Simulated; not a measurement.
# Decaying states in the gap of K2NaCl3

Wanted: the complex bands of K2NaCl3 across its gap.

Method: PBE DFT, plane waves, PAW files, in the first sound run; inputs show where later runs differ.

## Step 1: Starting point

It takes space group I4/mmm (No. 139, tetragonal). Conventional cell: a = 4.406 Å, b = 4.406 Å, c = 18.335 Å, α = 90.00°, β = 90.00°, γ = 90.00°. K has 6 Cl at 3.04 to 3.23 Å nearest. Nearest to Na lie 6 Cl at 2.90 to 3.12 Å. Nearest to Cl lie 1 Na at 2.90 Å and 5 K at 3.12 to 3.23 Å. Nearest to Cl lie 2 K at 3.04 Å and 4 Na at 3.12 Å. Farther neighbours and most contacts between anions are not listed.

## Step 2: The bulk crystal and its band edges

The energy window and the wavevectors of the next steps follow from the band edges, so these are searched first, off the mesh as well.

Input file input.yaml:

```yaml
crystal:
  lattice:
    - [-2.202786, 2.202786, 9.167381]
    - [2.202786, -2.202786, 9.167381]
    - [2.202786, 2.202786, -9.167381]
  atoms:
    - { symbol: K, position: [0.334256, 0.334256, 0.0] }
    - { symbol: K, position: [0.665744, 0.665744, 0.0] }
    - { symbol: Na, position: [0.0, 0.0, 0.0] }
    - { symbol: Cl, position: [0.84209, 0.84209, 0.0] }
    - { symbol: Cl, position: [0.15791, 0.15791, 0.0] }
    - { symbol: Cl, position: [0.5, 0.5, 0.0] }
kpoints:
  mp_grid: { grid: [7, 7, 7] }
  band_path: { path: [VBM, CBM], npoints: 30 }
scf:
  occupations: { method: fixed }
hamiltonian:
  xc: pbe
output:
  eigenvalues: true
```

On the command line:

```
dft run input.yaml --threads 2 --pin off --max-ram 4096MiB --backend cpu --events-out ev --progress --plain --runs-dir out
```

Numbers of over 12 decimals in the logs are rounded to 6 here.

The program printed:

```text
basis.fft_grid_basis auto: the FFT boxes are laid along the combinations [[1, 0, 1], [0, 1, 1], [0, 0, 1]] of the cell's own vectors, 4.406, 4.406 and 9.682 Å long. The dense box has 30×30×72 points. Along the cell's own vectors, as sized, it would have 72×72×72, 5.76 times as many. Of the 16 symmetry operations that the crystal satisfies within crystal.symmetry.tolerance (time reversal apart; of a slab, those that k [...]
Engine: dft, x86_64-unknown-linux-gnu
Pseudopotentials: kind: paw
Pseudopotential: K, paw, valence charge 9, recommended cutoff 420 eV (normal), K.paw
Pseudopotential: Na, paw, valence charge 9, recommended cutoff 420 eV (normal), Na.paw
Pseudopotential: Cl, paw, valence charge 7, recommended cutoff 420 eV (normal), Cl.paw
Functional definition: PBE
  parameter kappa = 0.804
  parameter beta = 0.066725
  exchange = pbe_x(kappa = kappa, mu = beta*pi^2/3)
  correlation = pbe_c(beta = beta)
Crystal: 6 atoms, lattice volume = 177.930 Å³
Basis set: ecut = 420 eV, 3519 PW (Γ), FFT grids on a1+a3, a2+a3, a3
Bands: 30, of which v1, the nominal top of the filled ones, is band 24 counted from 1 (23 counted from 0)
Symmetry: 16 space group operations
Space group: I4/mmm (ITA 139), of the structure as read, at distance tolerance 5.6e-5 Å
k-points: 40 of 343
Non-local potential: K, projectors of the file, l = 0: 3, l = 1: 2, l = 2: 2
Non-local potential: Na, projectors of the file, l = 0: 3, l = 1: 2, l = 2: 1
Non-local potential: Cl, projectors of the file, l = 0: 2, l = 1: 2, l = 2: 2
PAW form: soft (Blöchl's): semilocal exchange-correlation on the pseudo side does not see the compensation charge
PAW one-centre angular grid: K, 110 points (default); XC on 64 Gauss nodes
PAW one-centre angular grid: Na, 110 points (default); XC on 64 Gauss nodes
PAW one-centre angular grid: Cl, 110 points (default); XC on 64 Gauss nodes
Initial density: superposition of atomic densities (neutral atoms: chi_scale 0, normalization atom), corrected by the library's trained network
Initial wavefunctions: pseudopotential atomic-orbital guess
Functional: x = pbe(κ = 0.804, μ = 0.219515), c = pbe(β = 0.066725)
SCF iter   1: F=—  HF=-7811.829944 eV  |F-HF|=—  |Δ(HF+E_count)|=         —  Δρ=4.00e-4  dr2=1.39e-3  ethr=1.77e-3  ⟨swp⟩=5.1  Hψ=4529  notcnv=0  defer=145
preconditioner: auto → Resta (q_TF=auto, 2.193 Å⁻¹)  ε∞=2.5  [insulator: Δε(μ)=4.839 eV  Ē_g=13.572 eV  n_scr=34 (ndim 8)  ℏωp=16.7 eV  f_vac=0.088  ε∞_Penn≈2.5]
SCF iter   2: F=—  HF=-7811.827484 eV  |F-HF|=—  |Δ(HF+E_count)|=   2.46e-3  Δρ=2.30e-4  dr2=2.60e-4  ethr=2.90e-6  ⟨swp⟩=2.5  Hψ=2543  notcnv=0  defer=160
SCF iter   3: F=—  HF=-7811.827437 eV  |F-HF|=—  |Δ(HF+E_count)|=   4.70e-5  Δρ=1.05e-4  dr2=4.70e-5  ethr=5.42e-7  ⟨swp⟩=2.0  Hψ=2059  notcnv=0  defer=160
SCF iter   4: F=—  HF=-7811.827441 eV  |F-HF|=—  |Δ(HF+E_count)|=   4.01e-6  Δρ=3.57e-5  dr2=5.70e-6  ethr=9.79e-8  ⟨swp⟩=2.1  Hψ=1623  notcnv=0  defer=139
SCF iter   5: F=—  HF=-7811.827443 eV  |F-HF|=—  |Δ(HF+E_count)|=   2.04e-6  Δρ=1.03e-5  dr2=1.95e-7  ethr=1.19e-8  ⟨swp⟩=2.0  Hψ=1705  notcnv=0  defer=158
SCF iter   6: F=-7811.827443 eV  HF=-7811.827443 eV  |F-HF|=4.07e-9  |Δ(HF+E_count)|=   2.67e-7  Δρ=4.34e-6  dr2=1.87e-8  ethr=2.08e-10  ⟨swp⟩=11.8  Hψ=6245  notcnv=0
SCF 1 converged in 6 iterations: F = -7811.827443 eV  dr2 = 1.87e-8
  greatest PAW one-centre occupation: 0.999 electrons in one spin orbital (limit 2), on the Na atom at site 2 (counted from 0), in its partial waves of l = 0
NSCF: frozen V_eff on 30 k-points
NSCF: frozen V_eff on 30 k-points
[...]
SCF converged after 6 iterations
Free energy (F): -7811.827443 eV
Harris-Foulkes:  -7811.827443 eV  (|F-HF|=4.07e-9)
Internal energy: -7811.827443 eV  (E = F + TS)
E sigma→0 (E₀):  -7811.827443 eV
Fermi energy:    0.630952 eV
--- Per-component energies (eV) ---
  E_band       = -516.345858
  E_kinetic    = 1114.472280
  E_local      = -3303.816394  (includes V_loc(G=0)·N_el)
  E_nonlocal   = 225.456371
  E_hartree    = 1142.436697
  E_xc         = -633.041361
  E_vxc        = -748.890988  (∫ρ·V_xc dr)
  E_paw        = -3804.909717  (= ΣΔE_a)
  E_vpaw       = -88.443484  (= ΣTr[D̂ρ^β])
  E_aug_tail   = 0.000233  (compensation charges beyond the density's cutoff)
  E_ewald      = -2552.425553
  E_smearing   = -0.000000  (= −TS)
  E_closure    = -0.000000  (closes the sum)
  Σ components = -7811.827443   (vs F -7811.827443, Δ=0.00e0)
--- Band table (eV; the first three rows and the last of 40) ---
  k-point 0: bands = [... 20 lower, 0.3515, 0.6130, 0.6310, 0.6310, 5.4624, 7.3955, 7.6031, 7.9763, ... 2 higher]
  k-point 1: bands = [... 20 lower, 0.2587, 0.4583, 0.5646, 0.5780, 6.0759, 7.8773, 7.9432, 8.4597, ... 2 higher]
  k-point 2: bands = [... 20 lower, 0.1123, 0.3914, 0.4382, 0.4898, 7.2576, 7.8899, 8.1914, 8.9099, ... 2 higher]
  k-point 39: bands = [... 20 lower, 0.3748, 0.4528, 0.5289, 0.5815, 6.4025, 6.7185, 7.5380, 8.5030, ... 2 higher]
```

Wall time 15 s (2 threads of Intel Xeon Platinum 8488C (Sapphire Rapids), shared host); peak memory 0.51 GiB; 19 s of CPU time.

This step gave:

| Property | Result |
| --- | --- |
| free energy | -7811.8274 eV |
| Fermi energy | 0.6310 eV |
| gap on the k-mesh | 4.831 eV |
| gap on path | 4.831 eV, by band count; negative where bands overlap |
| direct gap on path | 4.831 eV |
| edge places on path | 0, 0 1/A along the path |

Levels at VBM (eV): -0.90, -0.90, -0.32, -0.32, -0.28, -0.28, -0.02, 0.00, 0.00, 4.83, 6.76, 6.97, 7.35, 7.46.

The searched edges give 4.83 eV, as on the mesh.

## Step 3: Complex bands

This step: PBE DFT, plane waves, PAW files; complex bands by layer matching along the plane's normal.

The same crystal is laid in a cell whose first two vectors span the (001) plane (indices of the standard conventional cell, whose axes can be ordered otherwise than in the bulk input). At fixed energy and wavevector in the plane the solver finds all kz, real and complex. A few wavevectors are listed, (0, 0) and (0.5, 0) in units of the plane's reciprocal vectors; the slowest state needn't be among them.

Input file input.yaml:

```yaml
crystal:
  lattice:
    - [4.405572, 0.0, 0.0]
    - [0.0, 4.405572, 0.0]
    - [2.202786, 2.202786, 9.167381]
  atoms:
    - { symbol: K, position: [0.665744, 0.665744, 0.668512] }
    - { symbol: K, position: [0.334256, 0.334256, 0.331488] }
    - { symbol: Na, position: [0.0, 0.0, 0.0] }
    - { symbol: Cl, position: [0.15791, 0.15791, 0.68418] }
    - { symbol: Cl, position: [0.84209, 0.84209, 0.31582] }
    - { symbol: Cl, position: [0.5, 0.5, 0.0] }
kpoints:
  mp_grid: { grid: [5, 5, 5] }
scf:
  occupations: { method: fixed }
hamiltonian:
  xc: pbe
output:
  eigenvalues: true
  transmission:
    leads: [[0, 0]]
    kpoints: [[0.0, 0.0], [0.5, 0.0]]
    e_range: [-1.0, 5.83]
    de: 0.11
```

The program printed:

```text
[...]
Crystal: 6 atoms, lattice volume = 177.930 Å³
Basis set: ecut = 420 eV, 3519 PW (Γ)
Bands: 30, of which v1, the nominal top of the filled ones, is band 24 counted from 1 (23 counted from 0)
Symmetry: 16 space group operations
[...]
k-points: 18 of 125
[...]
SCF iter   1: F=—  HF=-7811.829855 eV  |F-HF|=—  |Δ(HF+E_count)|=         —  Δρ=4.00e-4  dr2=1.37e-3  ethr=1.77e-3  ⟨swp⟩=5.0  Hψ=2038  notcnv=0  defer=65
[...]
SCF iter   6: F=-7811.827416 eV  HF=-7811.827416 eV  |F-HF|=4.81e-10  |Δ(HF+E_count)|=   2.77e-7  Δρ=3.77e-6  dr2=1.52e-8  ethr=2.08e-10  ⟨swp⟩=11.6  Hψ=2499  notcnv=0
SCF 1 converged in 6 iterations: F = -7811.827416 eV  dr2 = 1.52e-8
[...]
transmission: 12 of 24 steps passed
transmission: 24 of 24 steps passed
SCF converged after 6 iterations
Free energy (F): -7811.827416 eV
[...]
Internal energy: -7811.827416 eV  (E = F + TS)
E sigma→0 (E₀):  -7811.827416 eV
Fermi energy:    0.630986 eV
[...]
--- Band table (eV; the first three rows and the last of 18) ---
  k-point 0: bands = [... 20 lower, 0.3515, 0.6130, 0.6310, 0.6310, 5.4624, 7.3955, 7.6032, 7.9763, ... 2 higher]
  k-point 1: bands = [... 20 lower, 0.3793, 0.5262, 0.6203, 0.6203, 5.6147, 7.2003, 7.3469, 8.0757, ... 2 higher]
  k-point 2: bands = [... 20 lower, 0.4140, 0.4140, 0.6001, 0.6001, 5.9953, 6.6393, 7.2864, 8.2311, ... 2 higher]
  k-point 17: bands = [... 20 lower, 0.1307, 0.3032, 0.3662, 0.4358, 7.4933, 7.6819, 8.0107, 8.8332, ... 2 higher]
--- Transmission ---
  basis      : 177 plane waves across, 12 finite elements along
  points     : 2, as listed
  energies   : 63 from -1.000000 to 5.820000 eV about the Fermi level, 0.110000 eV apart; the leads are filled to 2.415727 eV, and channels, transmission and decay are at 2.410000 eV
  crystal 0  : K2Cl3Na1, at the sites [0, 0], period 9.1674 Å: whole cells are its period
    offset         : up to 0.0000 Å between an atom of the period and one for which it stands
    channels       : 0.000000e0 a spin
    conductance    : none, the energies end too early or step too widely for 300 K: set another output.transmission.e_range or a lower de, or, where they end at an eighth of basis.ecutwfc, a higher one
    slowest decay  : 0.3817 /Å at (0.0000, 0.0000)
```

Wall time 28 s (2 threads); peak memory 0.7 GiB.

Numbers from this step:

```yaml
level_to_which_the_leads_are_filled: 2.416 eV from the Fermi level
decay_constant_at_the_filling_level_zone_centre: 0.3817 Å⁻¹
decay_constant_at_the_filling_level_slowest_listed_point: 0.3817 Å⁻¹
```

K parallel (0, 0); values up to 1.5 1/Å, a degenerate pair printed once or twice; energies at which all values exceed this have no row. Im kz of the slowest decaying states against energy, zero at the highest filled level on the SCF mesh:

| energy (eV) | decay 1 (Å⁻¹) | decay 2 (Å⁻¹) | decay 3 (Å⁻¹) | decay 4 (Å⁻¹) |
| --- | --- | --- | --- | --- |
| -1.00 | 0.245 | 0.881 | 1.46 | 1.49 |
| -0.78 | 0.354 | 0.896 | 1.28 | 1.47 |
| -0.45 | 0.0805 | 0.434 | 0.479 | 1.35 |
| -0.23 | 0.518 | 1.39 | 1.42 | 1.48 |
| -0.01 | 0.0399 | 0.545 | 1.40 | 1.41 |
| 0.10 | 0.147 | 0.336 | 0.555 | 1.39 |
| 0.32 | 0.233 | 0.509 | 0.572 | 1.36 |
| 0.65 | 0.300 | 0.591 | 0.623 | 1.33 |
| 0.87 | 0.328 | 0.600 | 0.668 | 1.31 |
| 1.20 | 0.356 | 0.609 | 0.712 | 1.27 |
| 1.42 | 0.368 | 0.613 | 0.732 | 1.25 |
| 1.75 | 0.379 | 0.616 | 0.752 | 1.21 |
| 1.97 | 0.383 | 0.617 | 0.760 | 1.19 |
| 2.30 | 0.383 | 0.616 | 0.768 | 1.15 |
| 2.52 | 0.380 | 0.615 | 0.770 | 1.12 |
| 2.85 | 0.370 | 0.610 | 0.770 | 1.08 |
| 3.07 | 0.361 | 0.607 | 0.768 | 1.05 |
| 3.40 | 0.340 | 0.600 | 0.762 | 1.00 |
| 3.62 | 0.323 | 0.594 | 0.756 | 0.973 |
| 3.95 | 0.287 | 0.584 | 0.745 | 0.924 |
| 4.17 | 0.256 | 0.577 | 0.737 | 0.890 |
| 4.50 | 0.189 | 0.566 | 0.721 | 0.834 |
| 4.72 | 0.113 | 0.557 | 0.710 | 0.795 |
| 5.05 | 0.544 | 0.691 | 0.732 | 0.961 |
| 5.27 | 0.534 | 0.676 | 0.685 | 0.935 |
| 5.60 | 0.0376 | 0.520 | 0.607 | 0.653 |
| 5.82 | 0.0209 | 0.509 | 0.548 | 0.635 |

K parallel (0.5, 0); values up to 1.5 1/Å, a degenerate pair printed once or twice; energies at which all values exceed this have no row. Table of Im kz of the slowest decaying states by energy, zero at the highest filled level on the SCF mesh:

| energy (eV) | decay 1 (Å⁻¹) | decay 2 (Å⁻¹) | decay 3 (Å⁻¹) | decay 4 (Å⁻¹) |
| --- | --- | --- | --- | --- |
| -1.00 | 0.931 | 0.978 | - | - |
| -0.67 | 0.256 | 0.774 | 0.831 | - |
| -0.34 | 0.247 | 0.701 | 0.752 | - |
| -0.01 | 0.322 | 0.747 | 0.856 | - |
| 0.32 | 0.424 | 0.885 | 0.886 | - |
| 0.76 | 0.497 | 0.896 | 0.945 | - |
| 1.09 | 0.535 | 0.892 | 0.966 | - |
| 1.42 | 0.565 | 0.882 | 0.978 | - |
| 1.75 | 0.589 | 0.868 | 0.982 | - |
| 2.08 | 0.609 | 0.849 | 0.982 | - |
| 2.41 | 0.627 | 0.826 | 0.979 | - |
| 2.74 | 0.643 | 0.800 | 0.972 | - |
| 3.07 | 0.658 | 0.770 | 0.963 | - |
| 3.40 | 0.670 | 0.738 | 0.951 | - |
| 3.73 | 0.678 | 0.705 | 0.938 | - |
| 4.06 | 0.675 | 0.680 | 0.922 | 1.46 |
| 4.50 | 0.637 | 0.672 | 0.899 | 1.41 |
| 4.83 | 0.610 | 0.659 | 0.880 | 1.37 |
| 5.16 | 0.583 | 0.640 | 0.859 | 1.32 |
| 5.49 | 0.553 | 0.618 | 0.836 | 1.28 |
| 5.82 | 0.520 | 0.590 | 0.811 | 1.23 |

At the listed wavevectors the last open channel is at -0.01 eV and the next at +4.94 eV on the grid. At +2.41 eV, the grid energy nearest the filling level (the middle of the gap on the SCF mesh), the slowest state at the listed wavevectors decays with κ = 0.382 Å⁻¹, its amplitude falling by e over 2.6 Å. Through 1 nm of this crystal that state's transmission falls by exp(−2 × 0.382 Å⁻¹ × 10 Å) = 4.8e-4.

## Step 4: Decay over the two-dimensional zone

The listed points could miss the slowest state, so one energy near mid-gap is solved on a mesh of 12×12.

Changes to input.yaml since step 3:

```diff
@@ -20,6 +20,2 @@
   eigenvalues: true
-  transmission:
-    leads: [[0, 0]]
-    kpoints: [[0.0, 0.0], [0.5, 0.0]]
-    e_range: [-1.0, 5.83]
-    de: 0.11
+  transmission: { leads: [[0, 0]], kmesh: [12, 12], e_range: [2.42, 2.43], de: 0.05 }
```

The program printed:

```text
[...]
Crystal: 6 atoms, lattice volume = 177.930 Å³
Basis set: ecut = 420 eV, 3519 PW (Γ)
Bands: 30, of which v1, the nominal top of the filled ones, is band 24 counted from 1 (23 counted from 0)
Symmetry: 16 space group operations
[...]
k-points: 18 of 125
[...]
SCF iter   1: F=—  HF=-7811.829855 eV  |F-HF|=—  |Δ(HF+E_count)|=         —  Δρ=4.00e-4  dr2=1.37e-3  ethr=1.77e-3  ⟨swp⟩=5.0  Hψ=2038  notcnv=0  defer=65
[...]
SCF iter   6: F=-7811.827416 eV  HF=-7811.827416 eV  |F-HF|=4.81e-10  |Δ(HF+E_count)|=   2.77e-7  Δρ=3.77e-6  dr2=1.52e-8  ethr=2.08e-10  ⟨swp⟩=11.6  Hψ=2499  notcnv=0
SCF 1 converged in 6 iterations: F = -7811.827416 eV  dr2 = 1.52e-8
[...]
transmission: 48 of 336 steps passed
transmission: 96 of 336 steps passed
[...]
transmission: 336 of 336 steps passed
SCF converged after 6 iterations
Free energy (F): -7811.827416 eV
[...]
Internal energy: -7811.827416 eV  (E = F + TS)
E sigma→0 (E₀):  -7811.827416 eV
Fermi energy:    0.630986 eV
[...]
--- Band table (eV; the first three rows and the last of 18) ---
  k-point 0: bands = [... 20 lower, 0.3515, 0.6130, 0.6310, 0.6310, 5.4624, 7.3955, 7.6032, 7.9763, ... 2 higher]
  k-point 1: bands = [... 20 lower, 0.3793, 0.5262, 0.6203, 0.6203, 5.6147, 7.2003, 7.3469, 8.0757, ... 2 higher]
  k-point 2: bands = [... 20 lower, 0.4140, 0.4140, 0.6001, 0.6001, 5.9953, 6.6393, 7.2864, 8.2311, ... 2 higher]
  k-point 17: bands = [... 20 lower, 0.1307, 0.3032, 0.3662, 0.4358, 7.4933, 7.6819, 8.0107, 8.8332, ... 2 higher]
--- Transmission ---
  basis      : 177 plane waves across, 12 finite elements along
  points     : 28, standing for a mesh of 12 x 12
  energies   : 1 from 2.420000 to 2.420000 eV about the Fermi level; the leads are filled to 2.415727 eV, and channels, transmission and decay are at 2.420000 eV
  crystal 0  : K2Cl3Na1, at the sites [0, 0], period 9.1674 Å: whole cells are its period
[...]
channels       : 0.000000e0 a spin
    conductance    : none, crystal 0 has no channel at the energies, or these end too early or step too widely for 300 K: set another output.transmission.e_range or a lower de, or, where they end at an eighth of basis.ecutwfc, a higher one
    slowest decay  : 0.3816 /Å at (0.0000, 0.0000)
```

The job ended after 33 s (2 threads; peak memory 0.72 GiB).

This step gave:

- least decay constant on the mesh: 0.3816 Å⁻¹

Slowest decay constant (1/Å; 0 where a channel is open) over k1 and k2. At 2.4200 eV from the Fermi level.

Ten even steps from '_' (0.382) to '@' (0.670):
```
++++++##%%%%%%%%%%##++++
##++++++**%%%%%%**++++++
%%##++======--======++##
@@%%**==::::..::::==**%%
%%%%%%==::______::==%%%%
%%%%%%--..______..--%%%%
%%%%%%==::______::==%%%%
@@%%**==::::..::::==**%%
%%##++======--======++##
##++++++**%%%%%%**++++++
++++++##%%%%%%%%%%##++++
++++##%%@@%%%%%%@@%%##++
```
Columns: k1 (b1) from -0.5 to 0.417; rows upwards: k2 (b2) from -0.5 to 0.417.

The least value on the mesh is 0.382 Å⁻¹ at +2.42 eV. At that energy the listed points give about 0.382 Å⁻¹ by interpolation, so the mesh holds no clearly slower state.

## Step 5: Band edges under strain, k-mesh 5×5×5, strain -0.04

This step: PBE DFT, plane waves, PAW files.

The edges again under strain -0.04, with the ions at fixed fractions.

Changes to input.yaml since step 4:

```diff
@@ -4,3 +4,3 @@
     - [0.0, 4.405572, 0.0]
-    - [2.202786, 2.202786, 9.167381]
+    - [2.202786, 2.202786, 8.80068576]
   atoms:
@@ -14,2 +14,3 @@
   mp_grid: { grid: [5, 5, 5] }
+  band_path: { path: [VBM, CBM], npoints: 30 }
 scf:
@@ -20,2 +21 @@
   eigenvalues: true
-  transmission: { leads: [[0, 0]], kmesh: [12, 12], e_range: [2.42, 2.43], de: 0.05 }
```

The program printed:

```text
[...]
Crystal: 6 atoms, lattice volume = 170.813 Å³
Basis set: ecut = 420 eV, 3365 PW (Γ)
Bands: 30, of which v1, the nominal top of the filled ones, is band 24 counted from 1 (23 counted from 0)
Symmetry: 16 space group operations
[...]
k-points: 18 of 125
[...]
SCF iter   1: F=—  HF=-7811.780777 eV  |F-HF|=—  |Δ(HF+E_count)|=         —  Δρ=3.97e-4  dr2=9.80e-4  ethr=1.77e-3  ⟨swp⟩=4.9  Hψ=2019  notcnv=0  defer=62
[...]
SCF iter   6: F=-7811.777936 eV  HF=-7811.777936 eV  |F-HF|=3.49e-9  |Δ(HF+E_count)|=   1.84e-7  Δρ=3.41e-6  dr2=1.26e-8  ethr=2.08e-10  ⟨swp⟩=10.9  Hψ=2544  notcnv=0
SCF 1 converged in 6 iterations: F = -7811.777936 eV  dr2 = 1.26e-8
[...]
NSCF: frozen V_eff on 30 k-points
[...]
SCF converged after 6 iterations
Free energy (F): -7811.777936 eV
[...]
Internal energy: -7811.777936 eV  (E = F + TS)
E sigma→0 (E₀):  -7811.777936 eV
Fermi energy:    0.897423 eV
[...]
--- Band table (eV; the first three rows and the last of 18) ---
  k-point 0: bands = [... 20 lower, 0.5801, 0.8949, 0.8949, 0.8974, 5.8751, 7.6321, 8.0918, 8.2487, ... 2 higher]
  k-point 1: bands = [... 20 lower, 0.6102, 0.7933, 0.8806, 0.8806, 6.0341, 7.5705, 7.6517, 8.3766, ... 2 higher]
  k-point 2: bands = [... 20 lower, 0.6516, 0.6516, 0.8528, 0.8528, 6.4274, 7.0733, 7.4965, 8.5791, ... 2 higher]
  k-point 17: bands = [... 20 lower, 0.3661, 0.5658, 0.6529, 0.7020, 7.7780, 8.0626, 8.4306, 9.2211, ... 2 higher]
```

Wall time 12 s (2 threads); peak memory 0.46 GiB.

This step gave:

```yaml
free_energy: -7811.7779 eV
fermi_energy: 0.8974 eV
gap_on_the_k_mesh: 4.978 eV
gap_on_path: 4.978 eV, by band count; negative where bands overlap
direct_gap_on_path: 4.978 eV
```

Levels at VBM (eV): -0.97, -0.97, -0.38, -0.38, -0.32, -0.32, 0.00, 0.00, 0.00, 4.98, 6.73, 7.19, 7.35, 7.62.

The searched edges give 4.98 eV, as on the mesh.

(Continued in part 2 of 3.)

[Logs are printed without paths, hosts, clocks, repeated set-up lines and the standing remarks that a program may print on its own settings, such as how far it seeks lower states.]

[Hosts, paths, dates, database ids (printed as entryN), source tags and the programs' standing remarks are cut or masked in the printed files.]
